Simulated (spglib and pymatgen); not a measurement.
Space group P-1 (No. 2); a = 7.974 Å, b = 10.128 Å, c = 10.324 Å, α = 92.83°, β = 106.87°, γ = 106.32°

| atom | site | symmetry | x | y | z |
|---|---|---|---|---|---|
| K | 2i | 1 | 0.7733 | 0.2363 | 0.2736 |
| K | 2i | 1 | 0.2515 | 0.4757 | 0.0218 |
| K | 2i | 1 | 0.3497 | 0.4312 | 0.6133 |
| K | 1f | -1 | 0.5000 | 0.0000 | 0.5000 |
| K | 1b | -1 | 0.0000 | 0.0000 | 0.5000 |
| Mn | 2i | 1 | 0.1631 | 0.8790 | 0.0532 |
| Mo | 2i | 1 | 0.3809 | 0.1537 | 0.8847 |
| Mo | 2i | 1 | 0.1239 | 0.6442 | 0.3179 |
| Mo | 2i | 1 | 0.2385 | 0.1932 | 0.2482 |
| O | 2i | 1 | 0.3919 | 0.8436 | 0.0083 |
| O | 2i | 1 | 0.4447 | 0.3136 | 0.2385 |
| O | 2i | 1 | 0.3095 | 0.5739 | 0.3749 |
| O | 2i | 1 | 0.1136 | 0.6953 | 0.1485 |
| O | 2i | 1 | 0.0390 | 0.2252 | 0.1299 |
| O | 2i | 1 | 0.1559 | 0.7870 | 0.4431 |
| O | 2i | 1 | 0.0880 | 0.4892 | 0.7032 |
| O | 2i | 1 | 0.2055 | 0.0763 | 0.9614 |
| O | 2i | 1 | 0.6108 | 0.6698 | 0.1329 |
| O | 2i | 1 | 0.2529 | 0.0172 | 0.2336 |
| O | 2i | 1 | 0.3238 | 0.0568 | 0.7197 |
| O | 2i | 1 | 0.2194 | 0.2189 | 0.4144 |

Primitive lattice vectors (Å):
```
 7.9739   0.0000   0.0000
-2.8452   9.7200   0.0000
-2.9955  -1.4076   9.7786
```

### Question
Give the reciprocal lattice vectors (with 2π) and the volume of the Brillouin zone.

### Answer
rows in 1/Å:
```
0.7880  0.2307  0.2746
0.0000  0.6464  0.0931
0.0000  0.0000  0.6425
```

Zone volume 0.3273 Å⁻³.

### Question
How many irreducible k-points remain of a Γ-centred 3×3×3 mesh, with time reversal?

### Answer
14 of 27.

Coordinates from mp-558825 of the Materials Project (computed, not measured). (spglib and pymatgen; tolerance 0.01 Å.)
